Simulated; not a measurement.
A self-consistent single point of SnBi₃ (P1, 4 atoms in the cell) with the unnamed code.

Method of the run: LDA (PW92), default PAW files made with PBE (plane waves; the unnamed code).

The change in words: lattice scaled by 1.03. Reference geometry:
```xyz
4
Lattice="-2.2233 2.2233 4.9522 2.2233 -2.2233 4.9522 2.2233 2.2233 -4.9522" Properties=species:S:1:pos:R:3 pbc="T T T"
Bi     0.0124     0.0153     4.9438
Bi     0.0881     2.1075     2.4561
Bi     2.1874     0.0921     2.4774
Sn    -0.0646     0.0084     0.0271
```

Reference input (self-consistent single point, DFT, LDA (PW92), plane waves, default PAW files made with PBE): basis.ecutwfc = 420 eV; kpoints.mp_grid.grid = 6 6 7; hamiltonian.xc = lda; hamiltonian.pseudopotentials = {kind: paw} (the program's default PAW files); scf.occupations.method = fermi_dirac; scf.occupations.width = 0.1 eV. This run's input differs from it in these lines:

Input for the unnamed code:
```diff
@@ -2,10 +2,10 @@
   lattice:
-    - [-2.223265, 2.223265, 4.952198]
-    - [2.223265, -2.223265, 4.952198]
-    - [2.223265, 2.223265, -4.952198]
+    - [-2.289963, 2.289963, 5.100764]
+    - [2.289963, -2.289963, 5.100764]
+    - [2.289963, 2.289963, -5.100764]
   atoms:
-    - { symbol: Bi, position_ang: [0.012448, 0.015272, 4.943794] }
-    - { symbol: Bi, position_ang: [0.088072, 2.107513, 2.456122] }
-    - { symbol: Bi, position_ang: [2.187382, 0.092088, 2.477406] }
-    - { symbol: Sn, position_ang: [-0.064637, 0.008393, 0.027074] }
+    - { symbol: Bi, position_ang: [0.012822, 0.015730, 5.092108] }
+    - { symbol: Bi, position_ang: [0.090715, 2.170738, 2.529806] }
+    - { symbol: Bi, position_ang: [2.253003, 0.094850, 2.551729] }
+    - { symbol: Sn, position_ang: [-0.066576, 0.008645, 0.027886] }
 basis:
```

The program printed (abridged):

```
SCF iter   1: F=—  HF=-42136.446408 eV  |F-HF|=—  |Δ(HF+E_count)|=         —  Δρ=4.94e-3  dr2=1.50e-2  ethr=1.77e-3  ⟨swp⟩=7.1  Hψ=19364  notcnv=0
all-band conjugate gradients solve this SCF's bands
preconditioner: auto → Kerker (q_TF=auto, 2.471 Å⁻¹)
SCF iter   2: F=—  HF=-42136.444166 eV  |F-HF|=—  |Δ(HF+E_count)|=   2.24e-3  Δρ=2.57e-3  dr2=4.92e-3  ethr=2.54e-5  ⟨swp⟩=2.2  Hψ=7094  notcnv=0
SCF iter   3: F=—  HF=-42136.442837 eV  |F-HF|=—  |Δ(HF+E_count)|=   1.33e-3  Δρ=4.48e-4  dr2=3.30e-4  ethr=8.33e-6  ⟨swp⟩=2.6  Hψ=8061  notcnv=0
SCF iter   4: F=—  HF=-42136.442750 eV  |F-HF|=—  |Δ(HF+E_count)|=   8.77e-5  Δρ=1.23e-4  dr2=2.60e-5  ethr=5.59e-7  ⟨swp⟩=2.1  Hψ=5852  notcnv=0
SCF iter   5: F=—  HF=-42136.442833 eV  |F-HF|=—  |Δ(HF+E_count)|=   8.37e-5  Δρ=2.68e-5  dr2=1.28e-6  ethr=4.40e-8  ⟨swp⟩=2.0  Hψ=6472  notcnv=0
SCF iter   6: F=-42136.442833 eV  HF=-42136.442833 eV  |F-HF|=4.02e-8  |Δ(HF+E_count)|=   2.39e-7  Δρ=7.48e-6  dr2=9.91e-8  ethr=1.69e-10  ⟨swp⟩=5.2  Hψ=24889  notcnv=0
SCF 1 converged in 6 iterations: F = -42136.442833 eV  dr2 = 9.91e-8
Free energy (F): -42136.442833 eV
Internal energy: -42136.363414 eV  (E = F + TS)
E sigma→0 (E₀):  -42136.403124 eV
Entropy (-TS):   -0.079419 eV (-19.855 meV/atom)
Fermi energy:    13.293568 eV
--- Forces (eV/Å), atoms counted from 1 ---
  atom   1  Bi    -0.16739310    -0.00929510    -0.04364507
  atom   2  Bi    -0.34960805     0.59493788     0.04972884
  atom   3  Bi     0.37914484    -0.60603117     0.05139607
  atom   4  Sn     0.13785533     0.02038933    -0.05747683
--- Stress (GPa, compression-positive) ---
        6.758732      -0.905541       0.521349
       -0.905541       6.515260       0.456981
        0.521349       0.456981       5.572749
  P = ⅓ Tr σ = 6.2822 GPa (62.822 kbar)
  The stress holds the Pulay correction. Without it, at fixed plane waves, as pw.x and ABINIT print it: P = 6.2498 GPa
```

The run converged in 6 iterations. Against the reference run the free energy falls by 150 meV/atom, the pressure goes from 15.63 to 6.28 GPa and the largest force goes from 1.133 to 0.717 eV/Å.

The starting cell was generated: these elements placed on a structure prototype, without a prior relaxation; it need not be a known phase or ordering of this composition. Its atoms were displaced at random. For this run, on top of that: lattice scaled by 1.03. The unnamed code's pressure includes its estimate of the finite-basis (Pulay) stress.

Cost on one core of a shared machine: roughly 30 s.
